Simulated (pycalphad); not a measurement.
Computed with pycalphad from the COST 507 light-alloy database (1999), at 1 atm. These are 1990s assessments: newer ones move some temperatures and phases. Amounts are mole fractions of atoms.

Question: Compare equilibrium and Scheil-Gulliver solidification of Al-14Zn (at.%).

Answer: Both start at the liquidus, 883 K. In full equilibrium the last liquid goes at 821 K (range 62 K), and at 820 K the alloy holds fcc. With no diffusion in the solid (Scheil-Gulliver, steps of 2 K) the liquid lasts to an invariant point at 654 K (range 229 K), where the last 0.04 of it freezes; the solid then holds fcc 0.98, hcp (Zn) 0.02.

| last step ahead of the change, T (K) | liquid left there | liquid composition there (at.%) | solids forming below it |
|---|---|---|---|
| 883 | 1.00 | 14.0 Zn | fcc |
| 654 | 0.04 | 88.3 Zn | fcc + hcp (Zn) |
Solids once formed stay as they are in this model, so peritectic reactions do not proceed; the changes are located to one step.
